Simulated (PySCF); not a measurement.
Homolysis of single bonds, series Al SiH3-H. All species are isolated molecules in the gas phase. Strings in code marks are SMILES.

These are PBE0-D4/def2-TZVP (PySCF 2.14.0) values and carry that method's errors. 

```json
[
 {"species": "whole molecule (`[SiH3][Al]([SiH3])[SiH3]`)", "dipole moment (D)": "0.12"},
 {"species": "radical fragment (`[SiH3]`)", "dipole moment (D)": "0.03"},
 {"species": "radical fragment (`[SiH3][Al][SiH3]`)", "dipole moment (D)": "…"},
 {"species": "whole molecule (`[SiH3][AlH][SiH3]`)", "dipole moment (D)": "0.33"},
 {"species": "whole molecule (`[AlH2][SiH3]`)", "dipole moment (D)": "0.23"},
 {"species": "radical fragment (`[AlH2]`)", "dipole moment (D)": "0.43"}
]
```

Q: What belongs in the gaps?

A: 
- radical fragment (`[SiH3][Al][SiH3]`), dipole moment (D): 0.70
